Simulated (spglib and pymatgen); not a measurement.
Here is the system:

```
La(FeP3)4
1.0
   -3.89641     3.89641     3.89641
    3.89641    -3.89641     3.89641
    3.89641     3.89641    -3.89641
La Fe P
1 4 12
Direct
  0.00000   0.00000   0.00000
  0.00000   0.00000   0.50000
  0.50000   0.50000   0.50000
  0.00000   0.50000   0.00000
  0.50000   0.00000   0.00000
  0.64587   0.49439   0.84852
  0.35413   0.50561   0.15148
  0.64587   0.79735   0.15148
  0.35413   0.20265   0.84852
  0.84852   0.64587   0.49439
  0.15148   0.35413   0.50561
  0.15148   0.64587   0.79735
  0.84852   0.35413   0.20265
  0.49439   0.84852   0.64587
  0.50561   0.15148   0.35413
  0.79735   0.15148   0.64587
  0.20265   0.84852   0.35413
```

### Question
Determine the space group and list the independent atoms.

### Answer
Cubic, point group m-3, Pearson symbol cI34; the primitive cell holds 17 atoms. Sites, in one of the equivalent choices of origin:

Space group Im-3 (No. 204); a = b = c = 7.793 Å, α = β = γ = 90.00°

```
atom  site  symmetry       x       y       z
----  ----  --------  ------  ------  ------
La      2a      m-3.  0.0000  0.0000  0.0000
Fe      8c      .-3.  0.2500  0.2500  0.2500
P      24g       m..  0.0000  0.3541  0.1515
```

Coordinates from mp-582295 of the Materials Project (computed, not measured). (spglib and pymatgen; tolerance 0.01 Å.)
